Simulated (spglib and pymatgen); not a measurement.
PrSi$_{2}$Ni structure problem

PrSi$_{2}$Ni: orthorhombic, a = 4.1813 Å, b = 16.4395 Å, c = 4.0629 Å, α = 90.00°, β = 90.00°, γ = 90.00°.

Q: Give the spacings of the planes (2 1 -2) and (-1 2 1) and the angle between them.

A: d(2 1 -2) = 1.451 Å, d(-1 2 1) = 2.746 Å, angle between normals 155.4°; both lie in the zone [101].

Q: Give the spacings of the planes (3 1 -1) and (3 -1 -2) and the angle between them.

A: d(3 1 -1) = 1.314 Å, d(3 -1 -2) = 1.146 Å, angle between normals 17.7°; both lie in the zone [-1 1 -2].

Q: Compute d for (201) and (-1 3 3) and their interplanar angle.

A: d(201) = 1.859 Å, d(-1 3 3) = 1.254 Å, angle between normals 81.0°; both lie in the zone [-3 -7 6].

The structure is the DFT-relaxed one (GGA, GGA+U or r2SCAN) of Materials Project entry mp-5493. By spglib and pymatgen, symprec 0.01 Å.
